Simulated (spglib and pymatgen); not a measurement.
This cell was written in a non-standard basis with a shifted origin.

```
CELL_PARAMETERS angstrom
    -16.23094    12.66823    -8.24480
      2.06081     3.19424    -1.03037
     -3.75621     2.85766   -13.70818
ATOMIC_POSITIONS crystal
  Cr 0.70234 0.47049 0.08072
  Cr 0.70234 0.47049 0.58072
  Cr 0.20234 0.47049 0.58072
  Cr 0.20234 0.47049 0.08072
  Se 0.12584 0.05249 0.07522
  Se 0.59324 0.59119 0.06912
  Se 0.62584 0.88849 0.23922
  Se 0.60444 0.99329 0.65582
  Se 0.27884 0.88849 0.08622
  Se 0.22294 0.28979 0.74082
  Se 0.77884 0.05249 0.92222
  Se 0.18174 0.65119 0.42062
  Se 0.44804 0.36769 0.93782
  Se 0.49254 0.66089 0.60012
  Se 0.68174 0.28979 0.78202
  Se 0.30024 0.99329 0.46002
  Se 0.80024 0.94769 0.50562
  Se 0.99254 0.28009 0.98092
  Se 0.95664 0.57329 0.22362
  Se 0.91214 0.28009 0.56132
  Se 0.72294 0.65119 0.37942
  Se 0.94804 0.57329 0.73222
  Se 0.09324 0.34979 0.31052
  Se 0.45664 0.36769 0.42922
  Se 0.31144 0.59119 0.85092
  Se 0.10444 0.94769 0.70142
  Se 0.81144 0.34979 0.09232
  Se 0.41214 0.66089 0.18052
  Tb 0.42454 0.02169 0.80732
  Tb 0.60554 0.22759 0.42042
  Tb 0.92454 0.91929 0.90972
  Tb 0.05424 0.15089 0.54842
  Tb 0.79914 0.71339 0.74102
  Tb 0.10554 0.71339 0.93462
  Tb 0.85044 0.15089 0.25222
  Tb 0.55424 0.79009 0.90922
  Tb 0.35044 0.79009 0.61302
  Tb 0.48014 0.02169 0.25172
  Tb 0.29914 0.22759 0.22682
  Tb 0.98014 0.91929 0.35412
```

Question: What is the symmetry of this crystal? Give space group, standard cell and sites.

Answer: Orthorhombic, point group mmm, Pearson symbol oP40; the primitive cell holds 40 atoms. Sites, in one of the equivalent choices of origin:

Space group Pnnm (No. 58); a = 13.9527 Å, b = 16.7844 Å, c = 3.9385 Å, α = 90.00°, β = 90.00°, γ = 90.00°

| atom | site | symmetry | x | y | z |
|---|---|---|---|---|---|
| Tb | 4g | ..m | 0.3196 | 0.1481 | 0.0000 |
| Tb | 4g | ..m | 0.0512 | 0.2222 | 0.5000 |
| Tb | 4g | ..m | 0.7571 | 0.0968 | 0.0000 |
| Cr | 2c | ..2/m | 0.0000 | 0.5000 | 0.0000 |
| Cr | 2a | ..2/m | 0.0000 | 0.0000 | 0.0000 |
| Se | 4g | ..m | 0.1028 | 0.7543 | 0.0000 |
| Se | 4g | ..m | 0.1207 | 0.1091 | 0.0000 |
| Se | 4g | ..m | 0.1904 | 0.2902 | 0.0000 |
| Se | 4g | ..m | 0.1807 | 0.5206 | 0.0000 |
| Se | 4g | ..m | 0.4180 | 0.4235 | 0.0000 |
| Se | 4g | ..m | 0.5228 | 0.0979 | 0.0000 |

Coordinates from mp-505638 of the Materials Project (computed, not measured). By spglib and pymatgen, symprec 0.01 Å.
